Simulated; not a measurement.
H4O4Zr (SMILES [OH][Zr]([OH])([OH])[OH]), singlet, at a GFN2-xTB geometry (such geometries of metal compounds can be far from the true shape) (core potentials on Zr). Base run: the program with HF/def2-SV(P).

The program was given this input:
Input for the program:
```yaml
crystal:
  periodic: [false, false, false]
  atoms:
    - {symbol: Zr, position_ang: [-0.00000000, -0.00000000, 0.00000000]}
    - {symbol: O, position_ang: [1.49781484, -0.63284109, -0.96548541]}
    - {symbol: H, position_ang: [2.39183933, -0.49139862, -0.62499153]}
    - {symbol: O, position_ang: [0.63401573, 0.49374622, 1.71182298]}
    - {symbol: H, position_ang: [0.34326128, 1.32148020, 2.11868926]}
    - {symbol: O, position_ang: [-0.84944259, 1.52865003, -0.71956625]}
    - {symbol: H, position_ang: [-1.70113362, 1.44569663, -1.17008037]}
    - {symbol: O, position_ang: [-1.28238799, -1.38955517, -0.02677132]}
    - {symbol: H, position_ang: [-1.03396699, -2.27577821, -0.32361737]}
basis:
  gaussian:
    orbitals: def2-SV_P_.json
hamiltonian:
  xc: hf
```
The basis file holds def2-SV(P) in the JSON format of the Basis Set Exchange.

Variants of this job, named by their change:

```json
[
 {"change": "base", "basis functions": "88", "E (Eh)": "-348.21889"},
 {"change": "basis = 3-21G", "basis functions": "83", "E (Eh)": "-3822.55998"},
 {"change": "basis = def2-SVP", "basis functions": "107", "E (Eh)": "-348.29766"},
 {"change": "basis = def2-SVPD", "basis functions": "158", "E (Eh)": "-348.32681"},
 {"change": "basis = def2-TZVP", "basis functions": "188", "E (Eh)": "-348.68423"},
 {"change": "basis = def2-TZVPD", "basis functions": "236", "E (Eh)": "-348.68868"},
 {"change": "basis = def2-TZVPP", "basis functions": "236", "E (Eh)": "-348.69836"}
]
```

Totals compare only among sets that treat the same electrons; sets with core potentials leave the core out.
